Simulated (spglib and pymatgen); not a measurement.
CeTlCd structure problem

Given:

```xyz
6
Lattice="5.0894 0.0000 0.0000 -2.5447 4.4075 0.0000 0.0000 0.0000 7.0258" Properties=species:S:1:pos:R:3 pbc="T T T"
Ce     0.0000     0.0000     3.5129
Ce     0.0000     0.0000     0.0000
Tl     2.5447     1.4692     5.2693
Tl     0.0000     2.9383     1.7564
Cd     2.5447     1.4692     1.7564
Cd     0.0000     2.9383     5.2693
```

**Question.** Reduce this cell to its standard setting and name the space group.

**Answer.** Hexagonal, point group 6/mmm, Pearson symbol hP6; the primitive cell holds 6 atoms. Sites, in one of the equivalent choices of origin:

Space group P6₃/mmc (No. 194); a = b = 5.089 Å, c = 7.026 Å, α = β = 90.00°, γ = 120.00°

| atom | site | symmetry | x | y | z |
|---|---|---|---|---|---|
| Ce | 2a | -3m. | 0.0000 | 0.0000 | 0.0000 |
| Tl | 2c | -6m2 | 0.3333 | 0.6667 | 0.2500 |
| Cd | 2d | -6m2 | 0.6667 | 0.3333 | 0.2500 |

The structure is the DFT-relaxed one (GGA, GGA+U or r2SCAN) of Materials Project entry mp-1018668. Worked out with spglib and pymatgen to 0.01 Å.
